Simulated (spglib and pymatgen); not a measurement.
Space group Pnma (No. 62); a = 12.7074 Å, b = 7.4328 Å, c = 5.9278 Å, α = β = γ = 90.00°

| atom | site | symmetry | x | y | z |
|---|---|---|---|---|---|
| Mg | 4a | -1 | 0.0000 | 0.0000 | 0.0000 |
| Mg | 4c | .m. | 0.2315 | 0.2500 | 0.5078 |
| Si | 4c | .m. | 0.4106 | 0.2500 | 0.0939 |
| S | 4c | .m. | 0.0923 | 0.7500 | 0.2392 |
| S | 4c | .m. | 0.0651 | 0.2500 | 0.2616 |
| S | 8d | 1 | 0.3339 | 0.0244 | 0.2463 |

Primitive lattice vectors (Å):
```
12.7074   0.0000   0.0000
 0.0000   7.4328   0.0000
 0.0000   0.0000   5.9278
```

Compute the reciprocal basis b1, b2, b3 (a_i·b_j = 2π δ_ij).

rows in 1/Å:
```
0.4945  0.0000  0.0000
0.0000  0.8453  0.0000
0.0000  0.0000  1.0599
```

Zone volume 0.4430 Å⁻³.

Reduce the Γ-centred 4×6×6 Monkhorst–Pack mesh by symmetry and time reversal: how many points are left?

48 of 144.

Structure: Materials Project mp-1193963, relaxed with DFT. Worked out with spglib and pymatgen to 0.01 Å.
